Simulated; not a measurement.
Someone proposes this structure and relaxes it. Au2(CH3)2, start arrangement: both ligands on one centre, atom Au1.

```xyz
10

Au     0.0000     0.0000     0.6852
Au     0.0000     0.0000     3.4052
C      1.8360     0.0000    -0.3748
H      2.6648     0.0000     0.3331
H      1.8942    -0.8898    -1.0017
H      1.8942     0.8898    -1.0017
C     -1.8360     0.0000    -0.3748
H     -1.6373     0.0000    -1.4466
H     -2.4079    -0.8898    -0.1119
H     -2.4079     0.8898    -0.1119
```
Charge 0, spin multiplicity 1.

Q: Does this structure survive relaxation with PBE0-D3(BJ)/def2-TZVP with def2 ECPs, restricted, and what comes out?

A: After 13 energy evaluations the energy has fallen by 146.9 kJ/mol and the network of the start is kept, and the end is three-dimensional, 9 bonds (1 Au with 1 neighbour, 1 Au with 3 neighbours, 2 C with 4 neighbours). The end point (Cs): first-order saddle, 74i cm⁻¹. The lowest imaginary mode moves mainly H10, H9, H8. The symmetry of the start probably held the run here.
Displaced along the imaginary mode, the structure relaxes by a further 1.09 kJ/mol and now the bonds are those of the previous point: three-dimensional, 9 bonds (1 Au with 1 neighbour, 1 Au with 3 neighbours, 2 C with 4 neighbours) (now against before: another conformation, C–Au–C–H torsions 46/79/164° against 0/63/122/180°). The end point (C2): minimum.

Final geometry:
Bonds (Å): Au1–Au2 2.543, Au1–C3 2.049, Au1–C7 2.049, C3–H4 1.092, C3–H5 1.088, C3–H6 1.087, C7–H8 1.087, C7–H9 1.092, C7–H10 1.088; angles (°): Au2–Au1–C3 140.9, Au2–Au1–C7 140.9, C3–Au1–C7 78.2, Au1–C3–H4 99.6, Au1–C3–H5 108.5, Au1–C3–H6 114.1, H4–C3–H5 111.5, H4–C3–H6 111.3, H5–C3–H6 111.3, Au1–C7–H8 114.1, Au1–C7–H9 99.6, Au1–C7–H10 108.5, H8–C7–H9 111.3, H8–C7–H10 111.3, H9–C7–H10 111.5.

Another start of this set ends 62.4 kJ/mol lower at this level (three-dimensional, 9 bonds (2 Au with 2 neighbours, 2 C with 4 neighbours); C2h). Spin–orbit coupling is left out, which matters for heavy atoms. Bonds are judged by distance (1.2 times the sum of covalent radii, 1.32 for bridging hydrogen, 1.5 where pieces are held stiffly; atoms across a flat four-ring of two O, N, S or halogen bridges, and doubly bridged s-block atoms, are not joined).
